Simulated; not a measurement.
# Worked example: self-consistent single point of a (001) slab of Li2O (cut from a parent of space group no. 225; 12 atoms in the cell)

Computed with PBE (plane waves, PAW).

Input as run:

Input for the program:
```yaml
crystal:
  lattice:
    - [3.290670, 0.000000, 0.000000]
    - [-3.290670, 3.290670, 0.000000]
    - [0.000000, 0.000000, 24.144000]
  atoms:
    - { symbol: Li, position: [0.476712, 0.490441, 0.429005] }
    - { symbol: Li, position: [0.512453, 0.007855, 0.428295] }
    - { symbol: Li, position: [0.508648, 0.011511, 0.328012] }
    - { symbol: Li, position: [0.474831, 0.483453, 0.331079] }
    - { symbol: Li, position: [0.486897, 0.476363, 0.621097] }
    - { symbol: Li, position: [0.515136, 0.004862, 0.620952] }
    - { symbol: Li, position: [0.514449, 0.007727, 0.527107] }
    - { symbol: Li, position: [0.514041, 0.505375, 0.522474] }
    - { symbol: O, position: [0.000680, 0.007694, 0.475397] }
    - { symbol: O, position: [0.978552, 0.491586, 0.378682] }
    - { symbol: O, position: [0.015910, 0.015041, 0.668637] }
    - { symbol: O, position: [1.001693, 0.498091, 0.572895] }
basis:
  ecutwfc: 30.9 Ry
kpoints:
  mp_grid: { grid: [14, 10, 1] }
hamiltonian:
  xc: pbe
  pseudopotentials: { kind: paw }
efield:
  axis: 3
  dipole_correction: true
scf:
  occupations: { method: fermi_dirac, width: 0.0073 Ry }
output:
  forces: true
  eigenvalues: true
```

Log, with long lists cut:

```
WARN dft: RAYON_NUM_THREADS=1 ignored (pool sized by the plan → 1); use --threads N
Pseudopotentials: kind: paw
Pseudopotential: Li, paw, valence charge 3
Pseudopotential: O, paw, valence charge 6
Crystal: 12 atoms, lattice volume = 261.444 Å³
Basis set: ecut = 420.4159175005146 eV, 5169 PW (Γ), exchange–correlation on 48×64×324 points (8 copies of the dense FFT grid, shifted against one another)
Bands: 36, of which v1, the nominal top of the filled ones, is band 24 counted from 1 (23 counted from 0)
Symmetry: 1 space group operations
Space group: P1 (ITA 1), of the structure as read, at distance tolerance 6.4e-5 Å
k-points: 72 of 140 (time reversal used)
Initial density: superposition of atomic densities (neutral atoms: chi_scale 0, normalization atom), corrected by the library's trained network
Initial wavefunctions: pseudopotential atomic-orbital guess
Eigensolver: davidson
Functional: x = pbe(κ = 0.804, μ = 0.2195149727645171), c = pbe(β = 0.06672455060314922)
SCF iter   1: F=—  HF=-3913.463486 eV  |F-HF|=—  |Δ(HF+E_count)|=         —  Δρ=1.34e-2  dr2=3.65e0  ethr=1.77e-3  p=-0.349 e·Å  D=-2.42e-1 V/Å  ΔV_dip=5.83 eV  dr2_dipole=2.45e0  V_vac-E_F(+/−)=9.46/3.62 eV  ⟨swp⟩=9.7  Hψ=16235  notcnv=0  defer=251
all-band conjugate gradients solve this SCF's bands
efield: sawtooth ramp at fractional position 0.9483 (placed from the atoms, in the widest stretch of the axis that holds none …
preconditioner: auto → LDOS
SCF iter   2: F=—  HF=-3913.408608 eV  |F-HF|=—  |Δ(HF+E_count)|=   5.49e-2  Δρ=9.86e-3  dr2=1.37e-1  ethr=1.77e-3  p=-0.303 e·Å  D=-2.10e-1 V/Å  ΔV_dip=5.07 eV  dr2_dipole=3.74e-2  V_vac-E_F(+/−)=9.22/4.15 eV  ⟨swp⟩=2.0  Hψ=3614  notcnv=0  defer=347
SCF iter   3: F=—  HF=-3913.405861 eV  |F-HF|=—  |Δ(HF+E_count)|=   2.75e-3  Δρ=4.80e-3  dr2=1.92e-1  ethr=2.85e-4  p=-0.301 e·Å  D=-2.08e-1 V/Å  ΔV_dip=5.03 eV  dr2_dipole=1.16e-1  V_vac-E_F(+/−)=9.25/4.21 eV  ⟨swp⟩=2.0  Hψ=2712  notcnv=0  defer=347
SCF iter   4: F=—  HF=-3913.402980 eV  |F-HF|=—  |Δ(HF+E_count)|=   2.88e-3  Δρ=1.54e-3  dr2=1.60e-2  ethr=2.85e-4  p=-0.292 e·Å  D=-2.02e-1 V/Å  ΔV_dip=4.87 eV  dr2_dipole=7.11e-3  V_vac-E_F(+/−)=9.22/4.35 eV  ⟨swp⟩=1.7  Hψ=2632  notcnv=0  defer=346
SCF iter   5: F=—  HF=-3913.403193 eV  |F-HF|=—  |Δ(HF+E_count)|=   2.13e-4  Δρ=8.52e-4  dr2=2.32e-3  ethr=3.33e-5  p=-0.289 e·Å  D=-2.00e-1 V/Å  ΔV_dip=4.83 eV  dr2_dipole=3.80e-4  V_vac-E_F(+/−)=9.25/4.43 eV  ⟨swp⟩=1.9  Hψ=2955  notcnv=0  defer=348
SCF iter   6: F=—  HF=-3913.403141 eV  |F-HF|=—  |Δ(HF+E_count)|=   5.16e-5  Δρ=4.79e-4  dr2=8.49e-4  ethr=4.84e-6  p=-0.288 e·Å  D=-2.00e-1 V/Å  ΔV_dip=4.82 eV  dr2_dipole=1.65e-4  V_vac-E_F(+/−)=9.26/4.44 eV  ⟨swp⟩=1.9  Hψ=2660  notcnv=0  defer=348
SCF iter   7: F=—  HF=-3913.403156 eV  |F-HF|=—  |Δ(HF+E_count)|=   1.47e-5  Δρ=3.19e-4  dr2=4.26e-4  ethr=1.77e-6  p=-0.289 e·Å  D=-2.00e-1 V/Å  ΔV_dip=4.83 eV  dr2_dipole=1.04e-4  V_vac-E_F(+/−)=9.27/4.44 eV  ⟨swp⟩=1.8  Hψ=2628  notcnv=0  defer=348
SCF iter   8: F=—  HF=-3913.403158 eV  |F-HF|=—  |Δ(HF+E_count)|=   2.00e-6  Δρ=1.82e-4  dr2=7.67e-5  ethr=8.88e-7  p=-0.289 e·Å  D=-2.00e-1 V/Å  ΔV_dip=4.83 eV  dr2_dipole=2.45e-6  V_vac-E_F(+/−)=9.27/4.44 eV  ⟨swp⟩=2.0  Hψ=2596  notcnv=0  defer=348
SCF iter   9: F=—  HF=-3913.403245 eV  |F-HF|=—  |Δ(HF+E_count)|=   8.67e-5  Δρ=4.80e-5  dr2=5.20e-6  ethr=1.60e-7  p=-0.289 e·Å  D=-2.00e-1 V/Å  ΔV_dip=4.83 eV  dr2_dipole=3.44e-7  V_vac-E_F(+/−)=9.27/4.44 eV  ⟨swp⟩=2.2  Hψ=3507  notcnv=0  defer=346
SCF iter  10: F=—  HF=-3913.403247 eV  |F-HF|=—  |Δ(HF+E_count)|=   2.06e-6  Δρ=2.23e-5  dr2=1.12e-6  ethr=1.08e-8  p=-0.289 e·Å  D=-2.00e-1 V/Å  ΔV_dip=4.83 eV  dr2_dipole=1.89e-7  V_vac-E_F(+/−)=9.27/4.44 eV  ⟨swp⟩=2.0  Hψ=3298  notcnv=0  defer=347
SCF iter  11: F=—  HF=-3913.403247 eV  |F-HF|=—  |Δ(HF+E_count)|=   4.44e-7  Δρ=9.19e-6  dr2=3.91e-7  ethr=2.32e-9  p=-0.289 e·Å  D=-2.00e-1 V/Å  ΔV_dip=4.83 eV  dr2_dipole=1.26e-7  V_vac-E_F(+/−)=9.27/4.44 eV  ⟨swp⟩=2.0  Hψ=3168  notcnv=0  defer=347
SCF iter  12: F=—  HF=-3913.403247 eV  |F-HF|=—  |Δ(HF+E_count)|=   5.16e-8  Δρ=4.74e-6  dr2=1.12e-7  ethr=8.15e-10  p=-0.289 e·Å  D=-2.00e-1 V/Å  ΔV_dip=4.83 eV  dr2_dipole=2.57e-8  V_vac-E_F(+/−)=9.27/4.44 eV  ⟨swp⟩=2.5  Hψ=3160  notcnv=0  defer=347
SCF iter  13: F=-3913.403247 eV  HF=-3913.403247 eV  |F-HF|=7.42e-9  |Δ(HF+E_count)|=   4.46e-8  Δρ=3.59e-6  dr2=4.44e-8  ethr=2.08e-10  p=-0.289 e·Å  D=-2.00e-1 V/Å  ΔV_dip=4.83 eV  dr2_dipole=1.17e-8  V_vac-E_F(+/−)=9.27/4.44 eV  ⟨swp⟩=20.3  [...]
SCF 1 converged in 13 iterations: F = -3913.403247 eV  dr2 = 4.44e-8
SCF converged after 13 iterations
Free energy (F): -3913.403247 eV
Harris-Foulkes:  -3913.403247 eV  (|F-HF|=7.42e-9)
Internal energy: -3913.195427 eV  (E = F + TS)
E sigma→0 (E₀):  -3913.299337 eV
Entropy (-TS):   -0.207820 eV (-17.318 meV/atom)
Fermi energy:    -2.274264 eV
Dipole field:    D = -0.199889 V/Å  (p = -0.288805 e·Å, saw-weighted, corrected)
Work function:   Φ+ = 9.2648 eV   Φ− = 4.4387 eV
Levels:          The Fermi level and band energies are counted from a zero that moves with the ramp; work functions are not
--- Per-component energies (eV) ---
  E_band       = -1030.182180
  E_kinetic    = 881.230703
  E_local      = -31359.531666  (includes V_loc(G=0)·N_el)
  E_nonlocal   = -71.924770
  E_hartree    = 15127.334481
  E_xc         = -385.066686
  E_vxc        = -492.406244  (∫ρ·V_xc dr)
  E_paw        = -799.449124  (= ΣΔE_a)
  E_vpaw       = -242.664759  (= ΣTr[D̂ρ^β])
  E_aug_tail   = 0.009977  (compensation charges beyond the density's cutoff)
  E_efield     = 0.028864  (sawtooth field / dipole correction)
  E_vefield    = 0.434904  (∫n·V_field dr)
  E_ewald      = 12694.172794
  E_smearing   = -0.207820  (= −TS)
  E_closure    = -0.000000  (closes the sum)
  Σ components = -3913.403247   (vs F -3913.403247, Δ=0.00e0)
--- Forces (eV/Å), atoms counted from 1 ---
  atom   1  Li     0.17082923     0.24523230     0.05941399
  atom   2  Li    -0.27916464    -0.21431511     0.20966674
  atom   3  Li    -0.11440577    -0.32546418     0.38839877
  atom   4  Li     0.05540321     0.32910876     0.44567638
  atom   5  Li    -0.04906809     0.54444352     0.93889436
  atom   6  Li    -0.07096566    -0.24921133     1.18690631
  atom   7  Li    -0.01864139    -0.08711484     0.18110442
  atom   8  Li    -0.06844435     0.03964573     0.62463055
  atom   9  O      0.11221214    -0.14249299    -0.54476870
  atom  10  O      0.13782321     0.06955140    -0.81894768
  atom  11  O      0.07835184    -0.28734941    -1.68483284
  atom  12  O      0.04606445     0.07796909    -0.98625090
  max |Σ_I F_I| component: 1.09e-4 eV/Å
--- Band table (eV; the first three rows and the last of 72) ---
  k-point 0: bands = ["-49.2911", "-49.0684", "-47.9466", "-47.7267", "-46.9941", "-46.7822", "-45.6539", "-45.4334", "-20.8214", "-19.8335", "-18.7502", "-17.2985", "-6.7536", "-6.3255", "-6.2863", "-5.5419", "-5.3022", "-5.2096", "-4.3274", [...]
  k-point 1: bands = ["-49.2867", "-49.0722", "-47.9415", "-47.7311", "-46.9891", "-46.7865", "-45.6490", "-45.4376", "-20.8115", "-19.8271", "-18.7438", "-17.2910", "-6.7775", "-6.5049", "-6.2931", "-5.5275", "-5.4759", "-5.1854", "-4.3674", [...]
  k-point 2: bands = ["-49.2744", "-49.0831", "-47.9272", "-47.7435", "-46.9748", "-46.7988", "-45.6351", "-45.4496", "-20.7853", "-19.8102", "-18.7267", "-17.2715", "-6.9861", "-6.8295", "-6.2068", "-5.8296", "-5.5894", "-5.1221", "-4.6723", [...]
  k-point 71: bands = ["-49.2274", "-49.1261", "-47.8720", "-47.7939", "-46.9184", "-46.8510", "-45.5742", "-45.5056", "-20.7266", "-19.7420", "-18.6570", "-17.2196", "-7.8354", "-7.2609", "-6.2888", "-6.0983", "-5.8987", "-5.0899", "-5.0551", [...]
```

The run converged in 13 iterations.

The starting cell comes from a database of computed structures (which also holds hypothetical and non-ambient phases and stackings), without a prior relaxation at this level. The slab is cut from that crystal, and its faces are unrelaxed. Its atoms were displaced at random. Spin polarisation is off, though cut faces can carry moments; the slab shows no gap. Forces in this geometry exceed 1 eV/Å.

Cost on one core of a shared machine: roughly 60 s.
